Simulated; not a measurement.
Some atoms of an NVE trajectory of composition GaSi15, cell Ga4Si60, held well above this temperature first [in the run: it was liquid; mean temperature 2113 K (target 2090 K); density 2.51 g/cm³, volume +7 % from the start cell's; mean pressure -0.5 GPa against a target of 0]; time step 2.0 fs, velocity Verlet. Calculation: PBE (plane waves, PAW). On the run's last frame a denser k-mesh moved the forces by 0.089 eV/Å rms, the static pressure by -0.03 GPa and the free energy by 1 meV/atom, which is about how far such values are converged.

| atom | mass (u) | x y z (Å) | v (Å/fs) | F (eV/Å) |
|---|---|---|---|---|
| Si17 | 28.085 | 3.74243 13.68196 3.86182 | 0.009074 0.013320 -0.001899 | 1.0516 0.9315 -1.5657 |
| Si18 | 28.085 | -0.15693 -1.33317 -3.08083 | -0.000969 -0.008395 0.002834 | 0.3842 -0.8487 0.4826 |
| Si40 | 28.085 | 3.92479 -10.35090 -1.64791 | 0.012538 -0.007694 -0.002041 | -1.2711 0.5348 0.8489 |
| Si49 | 28.085 | 5.58921 4.15706 12.68495 | 0.002867 -0.003461 0.005603 | -0.0643 0.8210 -0.6269 |
| Ga61 | 69.723 | 13.67780 16.59635 7.10262 | 0.002960 -0.001436 -0.003574 | -0.8288 0.1884 -0.3524 |
| Ga64 | 69.723 | 4.79453 7.96348 6.74536 | 0.005822 0.009100 -0.005844 | 1.4930 -0.5157 -1.1410 |

Question: Give their positions one step later.

Answer: x' = x + vΔt + FΔt²/(2m), with 1 eV/(Å·u) = 0.0096485 Å/fs².
```tsv
atom	x' y' z' (Å)
Si17	3.76130 13.70924 3.85695
Si18	-0.15860 -1.35054 -3.07483
Si40	3.94900 -10.36593 -1.65141
Si49	5.59489 4.15070 12.69572
Ga61	13.68349 16.59354 7.09538
Ga64	4.80659 7.98153 6.73335
```
